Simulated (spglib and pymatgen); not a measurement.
Space group Pnma (No. 62); a = 6.1837 Å, b = 3.6693 Å, c = 7.0159 Å, α = β = γ = 90.00°

| atom | site | symmetry | x | y | z |
|---|---|---|---|---|---|
| Ta | 4c | .m. | 0.0172 | 0.2500 | 0.6766 |
| Si | 4c | .m. | 0.2819 | 0.2500 | 0.3846 |
| Ni | 4c | .m. | 0.1553 | 0.2500 | 0.0695 |

The cell is strained by -3 % along [111]; perpendicular directions and fractional coordinates are kept.

Task: Which space group has the crystal after this change?

Result: Triclinic, point group -1 (order 2, from 8), Pearson symbol aP12. Sites in one of the equivalent settings:

Space group P-1 (No. 2); a = 3.6548 Å, b = 6.1141 Å, c = 6.9140 Å, α = 91.49°, β = 90.88°, γ = 90.77°

```json
[
 {"atom": "Ta", "site": "2i", "symmetry": "1", "x": "0.7500", "y": "0.4828", "z": "0.1767"},
 {"atom": "Ta", "site": "2i", "symmetry": "1", "x": "0.2500", "y": "0.0172", "z": "0.6767"},
 {"atom": "Si", "site": "2i", "symmetry": "1", "x": "0.2500", "y": "0.7819", "z": "0.1154"},
 {"atom": "Si", "site": "2i", "symmetry": "1", "x": "0.2500", "y": "0.2819", "z": "0.3846"},
 {"atom": "Ni", "site": "2i", "symmetry": "1", "x": "0.2500", "y": "0.6553", "z": "0.4305"},
 {"atom": "Ni", "site": "2i", "symmetry": "1", "x": "0.2500", "y": "0.1553", "z": "0.0695"}
]
```

The structure is the DFT-relaxed one (GGA, GGA+U or r2SCAN) of Materials Project entry mp-1208557. By spglib and pymatgen, symprec 0.01 Å.
